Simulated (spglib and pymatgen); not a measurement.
```cif
data_Mg6Mo2N8
_chemical_formula_sum 'Mg6 Mo2 N8'
_space_group_name_H-M_alt 'Pmn21'
_space_group_IT_number 31
_space_group_name_Hall 'P 2ac -2'
_cell_length_a 6.72675
_cell_length_b 5.81485
_cell_length_c 5.23513
_cell_angle_alpha 90.000
_cell_angle_beta 90.000
_cell_angle_gamma 90.000
loop_
_atom_site_label
_atom_site_type_symbol
_atom_site_symmetry_multiplicity
_atom_site_Wyckoff_symbol
_atom_site_fract_x
_atom_site_fract_y
_atom_site_fract_z
_atom_site_occupancy
Mg1 Mg 4 b 0.25223 0.16879 0.85707 1
Mg2 Mg 2 a 0.50000 0.33877 0.35890 1
Mo1 Mo 2 a 0.00000 0.32928 0.34952 1
N1 N 2 a 0.00000 0.63487 0.45609 1
N2 N 2 a 0.00000 0.32651 0.99757 1
N3 N 4 b 0.23054 0.17745 0.45670 1
```

**Question.** Do the factor-group analysis of the Γ-point phonons.

**Answer.** Point group mm2, 16 atoms in the primitive cell, 48 modes. Γ = 14A1 + 10A2 + 10B1 + 14B2. Acoustic: A1 + B1 + B2. IR active: 13A1 + 9B1 + 13B2. Raman active: 13A1 + 10A2 + 9B1 + 13B2. Silent: none. (Labels as in phonopy's character tables, standard setting.)

The structure is the DFT-relaxed one (GGA, GGA+U or r2SCAN) of Materials Project entry mp-1245510. Worked out with spglib and pymatgen to 0.01 Å.
